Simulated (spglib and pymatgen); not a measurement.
Space group I-42m (No. 121); a = 5.6181 Å, b = 5.6181 Å, c = 11.0802 Å, α = 90.00°, β = 90.00°, γ = 90.00°

```csv
atom,site,symmetry,x,y,z
Cu,4d,-4..,0.0000,0.5000,0.2500
Sn,2b,-42m,0.0000,0.0000,0.5000
Hg,2a,-42m,0.0000,0.0000,0.0000
S,8i,..m,0.2407,0.2407,0.3586
```

In the conventional cell, repeated periodically, the Hg atom at (0.0000, 0.0000, 0.0000) of the first cell is replaced by Sc; no atom relaxes.

**Question.** Which space group has the crystal after this change?

**Answer.** Tetragonal, point group -42m (order 8, from 8), Pearson symbol tP16. Geometry alone; nothing is said of energy. Sites in one of the equivalent settings:

Space group P-42m (No. 111); a = b = 5.618 Å, c = 11.080 Å, α = β = γ = 90.00°

| atom | site | symmetry | x | y | z |
|---|---|---|---|---|---|
| Cu | 4m | 2.. | 0.0000 | 0.5000 | 0.2500 |
| Sn | 1d | -42m | 0.5000 | 0.5000 | 0.0000 |
| Sc | 1a | -42m | 0.0000 | 0.0000 | 0.0000 |
| S | 4n | ..m | 0.7407 | 0.7407 | 0.8586 |
| S | 4n | ..m | 0.2407 | 0.2407 | 0.3586 |
| Sn | 1c | -42m | 0.0000 | 0.0000 | 0.5000 |
| Hg | 1b | -42m | 0.5000 | 0.5000 | 0.5000 |

Structure: Materials Project mp-1025467, relaxed with DFT. By spglib and pymatgen, symprec 0.01 Å.
